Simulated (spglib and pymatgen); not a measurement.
An unreduced description of a crystal follows.

```xyz
18
Lattice="0.0000 0.0000 -7.4181 3.6561 5.2325 3.7090 7.3122 0.0000 -7.4181" Properties=species:S:1:pos:R:3 pbc="T T T"
O      4.1084     3.5017    -3.0539
O      4.1084     0.9499    -6.7629
O      6.8724     3.5139    -5.9055
O      5.4915     1.6179    -4.4714
O      6.8746     3.5017    -3.0539
O      6.8724     0.9377    -9.6146
O      1.8354     0.3958    -8.2038
O      6.8746     0.9499    -6.7629
O      4.1107     0.9377    -9.6146
O      4.1107     3.5139    -5.9055
O      9.1476     4.0558    -4.4948
O      5.4915     2.8337    -8.1804
Sb     3.6635     4.8420     2.9503
Sb     7.3196     4.8420    -4.4678
Tl     9.1476     3.2498    -7.7643
Tl     1.8354     1.2018    -4.0552
W      5.4915     2.2063    -6.3044
W      5.4915     2.2452    -2.5954
```

Task: Find the space group, the conventional cell and the occupied Wyckoff positions.

Result: Orthorhombic, point group mm2, Pearson symbol oI36; the primitive cell holds 18 atoms. Sites, in one of the equivalent choices of origin:

Space group Ima2 (No. 46); a = 7.3122 Å, b = 10.4649 Å, c = 7.4181 Å, α = β = γ = 90.00°

```tsv
atom	site	symmetry	x	y	z
Tl	4b	m..	0.7500	0.1522	0.4434
Sb	4a	..2	0.0000	0.0000	0.9990
W	4b	m..	0.2500	0.2519	0.2466
O	4b	m..	0.2500	0.1919	0.4995
O	4b	m..	0.7500	0.0751	0.0027
O	8c	1	0.0608	0.3719	0.3084
O	8c	1	0.0612	0.1269	0.1929
```

Structure: Materials Project mp-1216623, relaxed with DFT. Analysis: spglib and pymatgen, 0.01 Å.
